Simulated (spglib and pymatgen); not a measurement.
```yaml
crystal:
  lattice:
    - [-2.07012, 2.07012, 6.92323]
    - [2.07012, -2.07012, 6.92323]
    - [2.07012, 2.07012, -6.92323]
  atoms:
    - { symbol: Pr, position: [0.07947, 0.07947, 0.00000] }
    - { symbol: Pr, position: [0.82947, 0.32947, 0.50000] }
    - { symbol: Si, position: [0.49903, 0.49903, 0.00000] }
    - { symbol: Si, position: [0.24903, 0.74903, 0.50000] }
    - { symbol: Ni, position: [0.66850, 0.66850, 0.00000] }
    - { symbol: Ni, position: [0.41850, 0.91850, 0.50000] }
```

**Question.** Convert this structure to an XYZ file.

**Answer.** 
```xyz
6
Lattice="-2.0701 2.0701 6.9232 2.0701 -2.0701 6.9232 2.0701 2.0701 -6.9232" Properties=species:S:1:pos:R:3 pbc="T T T"
Pr     0.0000     0.0000     1.1004
Pr     0.0000     2.0701     4.5620
Si     0.0000     0.0000     6.9098
Si     2.0701     0.0000     3.4482
Ni     0.0000     0.0000     9.2564
Ni     2.0701     0.0000     5.7947
```

The structure is the DFT-relaxed one (GGA, GGA+U or r2SCAN) of Materials Project entry mp-1206335. By spglib and pymatgen, symprec 0.01 Å.
